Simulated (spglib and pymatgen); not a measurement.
CeB2Ir2Rh: a form to analyse

Space group Cmmm (No. 65); a = 5.524 Å, b = 9.564 Å, c = 3.134 Å, α = β = γ = 90.00°

| atom | site | symmetry | x | y | z |
|---|---|---|---|---|---|
| Ce | 2b | mmm | 0.0000 | 0.5000 | 0.0000 |
| B | 4i | m2m | 0.0000 | 0.1670 | 0.0000 |
| Ir | 4f | ..2/m | 0.2500 | 0.2500 | 0.5000 |
| Rh | 2d | mmm | 0.5000 | 0.5000 | 0.5000 |

Problem. Which lines does a powder of this crystal give with Cu Kα radiation (λ = 1.54184 Å)?

Solution. Simulated powder pattern, Cu Kα, λ = 1.54184 Å (kinematic, ideal powder, no thermal factors, no anomalous dispersion; the 30 strongest lines at most, above 1 %, up to 2θ = 90°):

```json
[
 {"2θ (°)": "18.55", "d (Å)": "4.782", "I/Imax (%)": "16", "hkl": "(020)+(110)"},
 {"2θ (°)": "28.48", "d (Å)": "3.134", "I/Imax (%)": "30", "hkl": "(001)"},
 {"2θ (°)": "32.42", "d (Å)": "2.762", "I/Imax (%)": "2.9", "hkl": "(200)"},
 {"2θ (°)": "34.21", "d (Å)": "2.621", "I/Imax (%)": "93", "hkl": "(021)+(111)"},
 {"2θ (°)": "37.61", "d (Å)": "2.392", "I/Imax (%)": "100", "hkl": "(220)"},
 {"2θ (°)": "37.62", "d (Å)": "2.391", "I/Imax (%)": "50", "hkl": "(040)"},
 {"2θ (°)": "43.69", "d (Å)": "2.072", "I/Imax (%)": "32", "hkl": "(201)"},
 {"2θ (°)": "43.69", "d (Å)": "2.072", "I/Imax (%)": "22", "hkl": "(131)"},
 {"2θ (°)": "47.84", "d (Å)": "1.901", "I/Imax (%)": "35", "hkl": "(221)"},
 {"2θ (°)": "47.85", "d (Å)": "1.901", "I/Imax (%)": "17", "hkl": "(041)"},
 {"2θ (°)": "50.49", "d (Å)": "1.808", "I/Imax (%)": "2.7", "hkl": "(240)"},
 {"2θ (°)": "58.95", "d (Å)": "1.567", "I/Imax (%)": "15", "hkl": "(002)"},
 {"2θ (°)": "58.98", "d (Å)": "1.566", "I/Imax (%)": "7.5", "hkl": "(311)"},
 {"2θ (°)": "58.99", "d (Å)": "1.566", "I/Imax (%)": "32", "hkl": "(241)+(151)"},
 {"2θ (°)": "62.37", "d (Å)": "1.489", "I/Imax (%)": "1.6", "hkl": "(022)+(112)"},
 {"2θ (°)": "65.71", "d (Å)": "1.421", "I/Imax (%)": "6.4", "hkl": "(331)"},
 {"2θ (°)": "65.72", "d (Å)": "1.421", "I/Imax (%)": "9.8", "hkl": "(061)"},
 {"2θ (°)": "67.87", "d (Å)": "1.381", "I/Imax (%)": "9.6", "hkl": "(400)"},
 {"2θ (°)": "67.89", "d (Å)": "1.381", "I/Imax (%)": "19", "hkl": "(260)"},
 {"2θ (°)": "72.06", "d (Å)": "1.311", "I/Imax (%)": "30", "hkl": "(222)"},
 {"2θ (°)": "72.07", "d (Å)": "1.310", "I/Imax (%)": "15", "hkl": "(042)"},
 {"2θ (°)": "75.19", "d (Å)": "1.264", "I/Imax (%)": "4.2", "hkl": "(401)"},
 {"2θ (°)": "75.21", "d (Å)": "1.263", "I/Imax (%)": "8.4", "hkl": "(261)"},
 {"2θ (°)": "78.25", "d (Å)": "1.222", "I/Imax (%)": "11", "hkl": "(421)"},
 {"2θ (°)": "78.26", "d (Å)": "1.222", "I/Imax (%)": "3.3", "hkl": "(351)"},
 {"2θ (°)": "78.27", "d (Å)": "1.221", "I/Imax (%)": "3.3", "hkl": "(171)"},
 {"2θ (°)": "80.28", "d (Å)": "1.196", "I/Imax (%)": "11", "hkl": "(440)"},
 {"2θ (°)": "80.31", "d (Å)": "1.196", "I/Imax (%)": "5.7", "hkl": "(080)"},
 {"2θ (°)": "87.26", "d (Å)": "1.117", "I/Imax (%)": "6.6", "hkl": "(441)"},
 {"2θ (°)": "87.29", "d (Å)": "1.117", "I/Imax (%)": "3.3", "hkl": "(081)"}
]
```

The structure is the DFT-relaxed one (GGA, GGA+U or r2SCAN) of Materials Project entry mp-1226636. Worked out with spglib and pymatgen to 0.01 Å.
